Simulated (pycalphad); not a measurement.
CALPHAD calculation (pycalphad, COST 507 light-alloy database (1999)), 1 atm. No gas phase is included, though pure Zn would boil below 1097 °C. The database dates from 1999; later assessments differ in places, in temperatures and in the compounds included. Phase fractions are per mole of atoms. Diffusion is slow at the low end, where real alloys seldom reach equilibrium.

Q: Give the equilibrium state of Cr-49Zn (at.%) at 97 °C.

A: CRZN13, fraction 0.528, with 92.9 Zn at.%; bcc, fraction 0.472, with <0.01 Zn at.%.

Q: Give the equilibrium state of Cr-49Zn (at.%) at 1097 °C.

A: liquid, fraction 0.560, with 87.4 Zn at.%; bcc, fraction 0.440, with <0.01 Zn at.%.

Database names, with the compositions (at.%) that they take in these runs: CRZN13: Zn 93 Cr 7.
